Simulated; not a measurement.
Input (HF/cc-pVQZ):

Input for the program:
```yaml
crystal:
  periodic: [false, false, false]
  atoms:
    - {symbol: Ge, position_ang: [-0.08027135, -0.03823055, 0.48885693]}
    - {symbol: O, position_ang: [0.56375199, -1.28176673, -0.83360902]}
    - {symbol: H, position_ang: [1.22471382, -0.78926245, -1.33354929]}
    - {symbol: O, position_ang: [-0.30119500, 1.40681380, -0.76537753]}
    - {symbol: H, position_ang: [-0.75648660, 1.01226333, -1.51798018]}
basis:
  gaussian:
    orbitals: cc-pVQZ
hamiltonian:
  xc: hf
total_charge: -1
magnetization: {spin_polarized: true, initial_magnetization: 1}
```

Output:

```
Functional definition: HF
integrals: 0.14 GiB planned
1159 factors; their error is unknown
mean field: 1.20 GiB planned
mean field evaluation 1: about -60581.3731 eV, gradient 1.7e1 eV
mean field evaluation 2: about -60582.5065 eV, gradient 8.9e0 eV
mean field evaluation 4: about -60582.8437 eV, gradient 8.4e-1 eV
mean field evaluation 8: about -60582.8620 eV, gradient 8.4e-2 eV
mean field evaluation 16: about -60583.6595 eV, gradient 1.8e-5 eV
mean field -60583.65952477 eV, -2226.4084224560 hartree, gradient 1.8e-5 eV, S^2 0.776087; 0 other end points of the search recorded, 0 dependent functions left out
reference -60583.65952477 eV, -2226.4084224560 hartree; 26, 25 occupied and 212, 213 virtual orbitals, 1159 factors
Total energy: -60583.65952477 eV, -2226.4084224560 hartree
```
